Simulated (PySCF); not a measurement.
Gas-phase reaction: 3 C₂HF₅ + 4 CF₂ → CH₃CF₃ + 4 C₂F₅

Energies from PySCF, thermal terms from the rigid-rotor harmonic-oscillator model, ideal gas at 1 bar. † marks an energy on the PBE0/def2-TZVP geometry and frequencies; other levels use their own. MP2 freezes the core. Open shells (unrestricted): C₂F₅ (multiplicity 2); the rest are closed-shell singlets. B3LYP is the form with VWN-RPA correlation. C₂F₅: computed as isolated molecules; such fragments, hydroxides, amides, oligomers or adducts are transient or little studied in the gas. MP2 isn't extrapolated to the basis-set limit; its ΔH°(298 K) is -318.7 kJ in def2-SVP and -260.7 kJ in def2-TZVPP. The harmonic model lacks anharmonicity and excited electronic states, which grow with temperature; levels with a mode under 35 cm⁻¹ are left out. Internal rotation in C₂HF₅, CH₃CF₃, C₂F₅ is treated as a harmonic vibration of one conformer, which makes the entropy rough.

```tsv
level	ΔE electronic, kJ	ΔH°(298 K), kJ	ΔS°(298 K), J/K	ΔG°(2000 K), kJ
B3LYP/def2-TZVP†	-278	-260	-314	315
HF/def2-TZVP†	-361	-342	-314	232
M06-2X/def2-TZVP†	-285	-266	-314	308
MP2/def2-SVP†	-337	-319	-314	256
PBE/def2-SVP	-392	-375	-310	190
PBE0/def2-QZVP†	-364	-346	-314	229
ωB97X-V/def2-TZVP†	-283	-265	-314	309
```
ΔH° is lowest at PBE/def2-SVP and highest at B3LYP/def2-TZVP†. No reference value is set beside these.
